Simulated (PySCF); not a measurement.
Gas-phase reaction: 4 GaH₂Cl → Ga₂H₆ + 2 GaH + 4 Cl

Method: PySCF energies plus ideal-gas RRHO corrections (1 bar). † marks an energy on the PBE0/def2-TZVP geometry and frequencies; other levels use their own. MP2 and CCSD(T) freeze the core. 6-31G* has spherical d functions here. Open shells (unrestricted): Cl (multiplicity 2); the rest are closed-shell singlets. Spin-orbit splitting is ignored; it lowers the true energy and changes the entropy of Cl. B3LYP is the form with VWN-RPA correlation. Ga: all electrons, no relativistic terms. GaH₂Cl, Ga₂H₆, GaH: computed as isolated molecules; such fragments, hydroxides, amides, oligomers or adducts are transient or little studied in the gas. MP2 isn't extrapolated to the basis-set limit. CCSD(T) isn't extrapolated to the basis-set limit.

| level | ΔH°(298 K), kJ |
|---|---|
| B3LYP/def2-TZVP† | [?] |
| BLYP/def2-TZVP† | [?] |
| CCSD(T)/def2-SVP† | 1277 |
| CCSD(T)/def2-TZVPP† | 1335 |
| HF/6-31G* | 1075 |
| M06-2X/def2-TZVP† | 1396 |
| MP2/def2-SVP† | 1366 |
| MP2/def2-TZVPP† | 1436 |
| PBE0/def2-SVP† | [?] |
| r2SCAN/def2-TZVP† | 1403 |
| ωB97X-V/def2-TZVP† | [?] |

Question: Fill in the missing entries.

Answer: 
- B3LYP/def2-TZVP†, ΔH°(298 K), kJ: 1299
- BLYP/def2-TZVP†, ΔH°(298 K), kJ: 1275
- PBE0/def2-SVP†, ΔH°(298 K), kJ: 1374
- ωB97X-V/def2-TZVP†, ΔH°(298 K), kJ: 1392
